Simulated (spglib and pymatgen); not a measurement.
# Lu$_{3}$AlNi$_{8}$: one structure

This cell was written in a non-standard basis with a shifted origin.

```
Lu3AlNi8
1.0
    9.24829     6.60040    12.11609
   -9.36425    -1.63897   -12.67209
   -3.54485     2.68501     2.27226
Al Lu Ni
2 6 16
Cartesian
 -4.80856   2.58384  -0.50871
 -9.49069   1.76435  -6.84475
 -2.89459   2.37575  -2.76456
  2.60859   3.33894   4.68258
 -3.29383   5.06827  -1.08136
 -1.36330   5.40616   1.53111
  0.56724   5.74405   4.14359
 -4.82513   2.03786  -5.37703
 -2.46750   2.99358   2.65932
 -0.71352   1.39773  -0.90749
 -5.41763   3.60410  -2.66449
  1.57196   4.25000   1.98887
  5.63449   6.36364   8.61539
 -0.77060   3.83999  -1.18118
  1.60406   4.83307   6.83755
  3.31883   6.22564   7.86716
  1.54698   7.27533   6.56386
 -7.14963   2.17409  -3.67673
  1.62904   1.80773   2.26256
  3.88954   7.68534   9.73391
 -0.14300   2.85734   0.95901
 -0.11592   3.12943   3.38108
  3.29193   5.95364   5.44534
 -2.45848   2.71942   0.21103
```

Problem. What is the symmetry of this crystal? Give space group, standard cell and sites.

Solution. Hexagonal, point group 6/mmm, Pearson symbol hP24; the primitive cell holds 24 atoms. Sites, in one of the equivalent choices of origin:

Space group P6₃/mmc (No. 194); a = b = 4.994 Å, c = 15.842 Å, α = β = 90.00°, γ = 120.00°

```
atom  site  symmetry       x       y       z
----  ----  --------  ------  ------  ------
Lu      4f       3m.  0.6667  0.3333  0.0438
Lu      2d      -6m2  0.6667  0.3333  0.2500
Al      2a      -3m.  0.0000  0.0000  0.0000
Ni     12k       .m.  0.1693  0.3385  0.1249
Ni      2c      -6m2  0.3333  0.6667  0.2500
Ni      2b      -6m2  0.0000  0.0000  0.2500
```

The structure is the DFT-relaxed one (GGA, GGA+U or r2SCAN) of Materials Project entry mp-1191769. (spglib and pymatgen; tolerance 0.01 Å.)
